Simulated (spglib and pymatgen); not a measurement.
Space group P6/mmm (No. 191); a = 8.979 Å, b = 8.979 Å, c = 4.037 Å, α = 90.00°, β = 90.00°, γ = 120.00°

| atom | site | symmetry | x | y | z |
|---|---|---|---|---|---|
| Y | 2d | -6m2 | 0.3333 | 0.6667 | 0.5000 |
| Y | 1a | 6/mmm | 0.0000 | 0.0000 | 0.0000 |
| Al | 6k | m2m | 0.2967 | 0.2967 | 0.5000 |
| Al | 3f | mmm | 0.0000 | 0.5000 | 0.0000 |
| Ni | 6l | mm2 | 0.1812 | 0.3623 | 0.0000 |

In the conventional cell, repeated periodically, the Al atom at (0.2967, 0.2967, 0.5000) of the first cell is removed; no atom relaxes.

Task: What space group results, and how do the sites split?

Result: Orthorhombic, point group mm2 (order 4, from 24), Pearson symbol oS34. Sites in one of the equivalent settings:

Space group Amm2 (No. 38); a = 4.037 Å, b = 15.552 Å, c = 8.979 Å, α = 90.00°, β = 90.00°, γ = 90.00°

```json
[
 {"atom": "Y", "site": "4e", "symmetry": "m..", "x": "0.5000", "y": "0.1667", "z": "0.5000"},
 {"atom": "Y", "site": "2a", "symmetry": "mm2", "x": "0.0000", "y": "0.0000", "z": "0.0000"},
 {"atom": "Al", "site": "4e", "symmetry": "m..", "x": "0.5000", "y": "0.1484", "z": "0.1484"},
 {"atom": "Al", "site": "4e", "symmetry": "m..", "x": "0.5000", "y": "0.3516", "z": "0.3516"},
 {"atom": "Al", "site": "2b", "symmetry": "mm2", "x": "0.5000", "y": "0.5000", "z": "0.2033"},
 {"atom": "Al", "site": "4d", "symmetry": "m..", "x": "0.0000", "y": "0.2500", "z": "0.2500"},
 {"atom": "Al", "site": "2a", "symmetry": "mm2", "x": "0.0000", "y": "0.0000", "z": "0.5000"},
 {"atom": "Ni", "site": "4d", "symmetry": "m..", "x": "0.0000", "y": "0.1812", "z": "0.0000"},
 {"atom": "Ni", "site": "4d", "symmetry": "m..", "x": "0.0000", "y": "0.4094", "z": "0.2282"},
 {"atom": "Ni", "site": "4d", "symmetry": "m..", "x": "0.0000", "y": "0.0906", "z": "0.2718"}
]
```

Structure: Materials Project mp-5063, relaxed with DFT. By spglib and pymatgen, symprec 0.01 Å.
